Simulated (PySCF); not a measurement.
Gas-phase reaction: Si + F2 + O ⇌ SiOF2

Energies from PySCF, thermal terms from the rigid-rotor harmonic-oscillator model, ideal gas at 1 bar. † marks an energy on the PBE0/def2-TZVP geometry and frequencies. CCSD(T) freezes the core. Open shells (unrestricted): Si (multiplicity 3, electronic degeneracy 9), O (multiplicity 3, electronic degeneracy 9); the rest are closed-shell singlets. Spin-orbit splitting is ignored; it lowers the true energy and changes the entropy of Si, O. SiOF2: computed as isolated molecules; such fragments, hydroxides, amides, oligomers or adducts are transient or little studied in the gas. CCSD(T) isn't extrapolated to the basis-set limit; its ΔH°(298 K) is -1427.8 kJ in def2-SVP and -1553.9 kJ in def2-TZVPP. The harmonic model lacks anharmonicity and excited electronic states, which grow with temperature; levels with a mode under 35 cm⁻¹ are left out.

ΔH° and ΔS° at 298 K: BLYP/def2-TZVP† -1550 kJ, -255 J/K; CCSD(T)/def2-SVP† -1428 kJ, -255 J/K; CCSD(T)/def2-TZVPP† -1554 kJ, -255 J/K.

**Question.** With the heat capacities included, give log10 K (1 bar) at 500, 600, 1000, 1800, 2500 K from BLYP/def2-TZVP†, CCSD(T)/def2-SVP†, CCSD(T)/def2-TZVPP†.

**Answer.** 
```csv
T (K),BLYP/def2-TZVP†,CCSD(T)/def2-SVP†,CCSD(T)/def2-TZVPP†
500,148.5,135.8,148.9
600,121.5,110.9,121.8
1000,67.4,61.0,67.6
1800,31.4,27.8,31.5
2500,18.8,16.2,18.9
```
